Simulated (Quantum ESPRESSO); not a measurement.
Field gradients of Cs₂RbScF₆ from PBE PAW (JTH datasets; density from pw.x of a modified build of Quantum ESPRESSO, gradients reconstructed from it by a script). The input of pw.x:

```
&CONTROL
  calculation = 'scf'
  prefix = 'x'
  pseudo_dir = './pseudo'
  outdir = './out'
  tprnfor = .true.
/
&SYSTEM
  ibrav = 0
  nat = 10
  ntyp = 4
  ecutwfc = 45
  ecutrho = 180
  occupations = 'fixed'
  nbnd = 44
/
&ELECTRONS
  conv_thr = 1e-11
/
ATOMIC_SPECIES
Cs 132.905 Cs.GGA_PBE-JTH.UPF
Rb 85.468 Rb.GGA_PBE-JTH.UPF
Sc 44.956 Sc.GGA_PBE-JTH.UPF
F 18.998 F.GGA_PBE-JTH.UPF
CELL_PARAMETERS angstrom
    0.000000000000     4.759525000000     4.759525000000
    4.759525000000     0.000000000000     4.759525000000
    4.759525000000     4.759525000000     0.000000000000
ATOMIC_POSITIONS crystal
Cs     0.750000000000     0.750000000000     0.750000000000
Cs     0.250000000000     0.250000000000     0.250000000000
Rb     0.500000000000     0.500000000000     0.500000000000
Sc     0.000000000000     0.000000000000     0.000000000000
F      0.785180000000     0.214820000000     0.214820000000
F      0.214820000000     0.785180000000     0.785180000000
F      0.214820000000     0.785180000000     0.214820000000
F      0.785180000000     0.214820000000     0.785180000000
F      0.214820000000     0.214820000000     0.785180000000
F      0.785180000000     0.785180000000     0.214820000000
K_POINTS automatic
4 4 4 0 0 0
```
Geometry: a computed entry of the Materials Project; it was not checked against measured cells. It is Cs2RbScF6 in Fm-3m; whether this form has been observed was not checked. Stability against distortions was not tested. The run has no spin polarisation.

Vzz is the sum of three terms, each taken along its main axis: the smooth valence density, the ions (nucleus and frozen core) with the augmentation charges of all other spheres, and the all-electron minus smooth density in the atom's own sphere. The split hangs on the datasets.  Cores are frozen. Against all-electron runs on small test molecules, this scheme's |Vzz| missed by −6 to +4 % (−29 % in KF) on F.

| site | smooth valence density | ions and other spheres | own sphere | Vzz (a.u.) |
|---|---|---|---|---|
| F (atoms 5, 6, 7, 8, 9, 10) | -0.323 | 0.367 | (withheld) | (withheld) |

Question: Some entries are withheld; supply them.

Answer: 
- F (atoms 5, 6, 7, 8, 9, 10), own sphere: 0.150
- F (atoms 5, 6, 7, 8, 9, 10), Vzz (a.u.): 0.195
